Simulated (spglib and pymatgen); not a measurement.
YbRe2: hexagonal, a = 5.4267 Å, b = 5.4267 Å, c = 8.6371 Å, α = 90.00°, β = 90.00°, γ = 120.00°.

Problem. Give the spacings of the planes (312) and (131) and the angle between them.

Solution. d(312) = 1.248 Å, d(131) = 1.289 Å, angle between normals 32.4°; both lie in the zone [-5 -1 8].

Problem. Give the spacings of the planes (1 0 -1) and (123) and the angle between them.

Solution. d(1 0 -1) = 4.128 Å, d(123) = 1.512 Å, angle between normals 71.7°; both lie in the zone [1 -2 1].

Problem. Give the spacings of the planes (3 2 -1) and (103) and the angle between them.

Solution. d(3 2 -1) = 1.070 Å, d(103) = 2.455 Å, angle between normals 68.3°; both lie in the zone [3 -5 -1].

The structure is the DFT-relaxed one (GGA, GGA+U or r2SCAN) of Materials Project entry mp-1102695. Analysis: spglib and pymatgen, 0.01 Å.
